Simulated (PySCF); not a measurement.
Gas-phase reaction: 2 BI3 + 3 Cl2 → 3 I2 + 2 BCl3

Method: PySCF energies plus ideal-gas RRHO corrections (1 bar). † marks an energy on the PBE0/def2-TZVP geometry and frequencies; other levels use their own. All species are closed-shell singlets. I: scalar-relativistic def2 core potential, no spin-orbit coupling. The harmonic model lacks anharmonicity and excited electronic states, which grow with temperature; levels with a mode under 35 cm⁻¹ are left out. Soft modes under 120 cm⁻¹ make the harmonic entropy rough for BI3.

ΔH° and ΔS° at 298 K: BLYP/def2-TZVP† -657 kJ, -8 J/K; HF/def2-TZVP† -744 kJ, -8 J/K; PBE/def2-SVP -695 kJ, -9 J/K; PBE/def2-TZVP† -631 kJ, -8 J/K; PBE0/def2-SVP† -730 kJ, -8 J/K.

### Question
With the heat capacities included, give log10 K (1 bar) at 500, 600, 800, 1200, 1400 K from BLYP/def2-TZVP†, HF/def2-TZVP†, PBE/def2-SVP, PBE/def2-TZVP†, PBE0/def2-SVP†.

### Answer
```json
[
 {"T (K)": "500", "BLYP/def2-TZVP†": "68.2", "HF/def2-TZVP†": "77.3", "PBE/def2-SVP": "72.1", "PBE/def2-TZVP†": "65.5", "PBE0/def2-SVP†": "75.8"},
 {"T (K)": "600", "BLYP/def2-TZVP†": "56.7", "HF/def2-TZVP†": "64.3", "PBE/def2-SVP": "59.9", "PBE/def2-TZVP†": "54.5", "PBE0/def2-SVP†": "63.1"},
 {"T (K)": "800", "BLYP/def2-TZVP†": "42.4", "HF/def2-TZVP†": "48.1", "PBE/def2-SVP": "44.8", "PBE/def2-TZVP†": "40.7", "PBE0/def2-SVP†": "47.1"},
 {"T (K)": "1200", "BLYP/def2-TZVP†": "28.0", "HF/def2-TZVP†": "31.8", "PBE/def2-SVP": "29.5", "PBE/def2-TZVP†": "26.9", "PBE0/def2-SVP†": "31.2"},
 {"T (K)": "1400", "BLYP/def2-TZVP†": "23.9", "HF/def2-TZVP†": "27.2", "PBE/def2-SVP": "25.2", "PBE/def2-TZVP†": "22.9", "PBE0/def2-SVP†": "26.6"}
]
```
